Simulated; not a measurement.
Ge2H5, SMILES [GeH3][GeH2], multiplicity 2.

Geometry: PBE0-D3(BJ)/def2-TZVP. The isomer is the one that the SMILES or the coordinates give; other isomers of the formula were not compared.

Two levels are set side by side: PBE/def2-SVPD and PBE0/def2-SVPD. Energy differences of separate SCF runs at the same geometry; the states with an electron removed or added have multiplicity 1 and 1. Differences are taken from unrounded values.

```tsv
quantity	PBE
vertical ionisation energy (eV)	8.10
vertical electron affinity (eV)	1.11
```

Problem. These are the PBE values. What does PBE0 give? (The exact figures need the calculation; the answer reports its results.)

Solution. 
```json
[
 {"quantity": "vertical ionisation energy (eV)", "PBE0": "8.21", "PBE minus PBE0": "-0.11"},
 {"quantity": "vertical electron affinity (eV)", "PBE0": "1.06", "PBE minus PBE0": "0.05"}
]
```
